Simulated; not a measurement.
**Habitual settings against a tight run: TiO2 (R-3m, 3 atoms in the cell)**

Self-consistent single point.

```xyz
3
Lattice="1.4830 0.8562 6.9145 -1.4830 0.8562 6.9145 0.0000 -1.7124 6.9145" Properties=species:S:1:pos:R:3 pbc="T T T"
Ti     0.0000     0.0000     0.0000
O      0.0000     0.0000    12.8706
O      0.0000     0.0000     7.8729
```

Computed with PBEsol, PAW files made with PBE (plane waves).

Base settings: basis.ecutwfc = 420 eV; kpoints.mp_grid.grid = 7 7 7; hamiltonian.xc = pbesol; hamiltonian.pseudopotentials = {kind: paw} (the program's default PAW files); scf.occupations.method = fixed.

Tight run (finer mesh or higher cutoff; not a proven limit): basis.ecutwfc: 420 eV → 590 eV; kpoints.mp_grid.grid: 7 7 7 → 10 10 10; scf.convergence.dr2_threshold: default (1e-07 eV) → 1e-09 eV. It gave top of the valence band (on the code's own zero) 1.48 eV; gap on the k-point mesh 2.76 eV; pressure -0.64 GPa; largest force (vector length) 0.020 eV/Å.

Quick runs, as changes from the base:
- A: the base itself
- B: basis.ecutwfc: 420 eV → 335 eV; kpoints.mp_grid.grid: 7 7 7 → 6 6 6; hamiltonian.xc: pbesol → lda; kpoints.mp_grid.shift: default → 0.5 0.5 0.5 [LDA (PW92)]
- C: basis.ecutwfc: 420 eV → 210 eV; kpoints.mp_grid.grid: 7 7 7 → 2 2 2; scf.occupations.method: fixed → fermi_dirac; scf.occupations.width: default → 0.2 eV; scf.convergence.dr2_threshold: default (1e-07 eV) → 0.001 eV
- D: kpoints.mp_grid.grid: 7 7 7 → 4 4 4; hamiltonian.xc: pbesol → lda; scf.occupations.method: fixed → cold; kpoints.mp_grid.shift: default → 0.5 0.5 0.5; scf.occupations.width: default → 0.136 eV; scf.convergence.dr2_threshold: default (1e-07 eV) → 0.001 eV [LDA (PW92)]
- E: basis.ecutwfc: 420 eV → 250 eV; kpoints.mp_grid.grid: 7 7 7 → 3 3 3; hamiltonian.xc: pbesol → lda; scf.convergence.dr2_threshold: default (1e-07 eV) → 0.0001 eV [LDA (PW92)]
- F: basis.ecutwfc: 420 eV → 335 eV; kpoints.mp_grid.grid: 7 7 7 → 2 2 2; scf.convergence.dr2_threshold: default (1e-07 eV) → 0.0001 eV
- G: kpoints.mp_grid.grid: 7 7 7 → 2 2 2; hamiltonian.xc: pbesol → b3lyp [B3LYP]
- H: kpoints.mp_grid.grid: 7 7 7 → 4 4 4; hamiltonian.xc: pbesol → hse06 [HSE06]

Dashes: energy of B, D, E, G, H, another energy zero; count of G, H, another kind of functional, whose work the count does not hold.

Gaps are read on each run's own mesh, which may miss the band edges.

† marks runs with another functional, U, potentials or spin treatment: their distance from the tight run is not a convergence error alone.

The count of work is k-points × plane waves × bands × iterations; it is no time. 

Pressures in the table are the program's without its Pulay estimate, at a fixed set of plane waves; the tight run's value above holds the estimate.

The starting cell comes from a database of computed structures (which also holds hypothetical and non-ambient phases and stackings), without a prior relaxation at this level. Its lattice was rescaled by a random factor within 2.5 % of one.

| run | energy less tight (meV/atom) | pressure less tight (GPa) | largest miss in a force vector (eV/Å) | gap on the mesh less tight (eV) | count of work / tight |
|---|---|---|---|---|---|
| A | 3.3 | -0.27 | 0.001 | -0.016 | 0.18 |
| B† | – | -9.57 | 0.435 | -0.047 | 0.088 |
| C | 3588.8 | -118.78 | 0.789 | 0.317 | 0.0044 |
| D† | – | -3.65 | 0.411 | -0.040 | 0.027 |
| E† | – | -54.99 | 0.755 | 0.099 | 0.0090 |
| F | 250.8 | -4.02 | 0.080 | -0.241 | 0.0084 |
| G† | – | 3.57 | 0.040 | 1.869 | – |
| H† | – | -0.71 | 0.275 | 1.637 | – |

Among the runs at the tight run's level, the energy misses run from 3.3 to 3588.8 meV/atom.

Keys are those of the program.
